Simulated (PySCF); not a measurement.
Gas-phase reaction: 3 Br₂ + 2 AlO + 2 N₂O = 2 AlBr₃ + 4 NO

Computed with PySCF (xtb for GFN2) and rigid-rotor harmonic-oscillator thermochemistry at 1 bar. The comparison is the NASA 1993 polynomial table, which mixes measured and estimated data. After a fit of one offset per element over all species, the range-separated, M06-2X, PBE0/def2-QZVP and CCSD(T)/def2-TZVPP enthalpies, where run, lie to one side of the table for AlBr₃ (-15 kJ/mol): a fault of the table's entry, another state or a shared error of the levels is possible; this was not checked at source. † marks an energy on the PBE0/def2-TZVP geometry and frequencies; other levels use their own. Open shells (unrestricted): AlO (multiplicity 2), NO (multiplicity 2); the rest are closed-shell singlets. GFN2 has no spin-polarisation term. Spin-orbit splitting is ignored; it lowers the true energy and changes the entropy of NO. Br: all electrons, no relativistic terms. The table's entry may be an old estimate for AlO, AlBr₃ (not checked at source).

```csv
level,"ΔH°(298 K), kJ"
table,-845.6
GFN2-xTB,?
PBE/def2-TZVP†,?
PBE0/def2-QZVP†,-847.2
PBE0/def2-TZVP,?
r2SCAN/def2-TZVP†,-839.2
```

Q: Complete the blanks.

A: 
- GFN2-xTB, ΔH°(298 K), kJ: 135.3
- PBE/def2-TZVP†, ΔH°(298 K), kJ: -699.6
- PBE0/def2-TZVP, ΔH°(298 K), kJ: -863.5
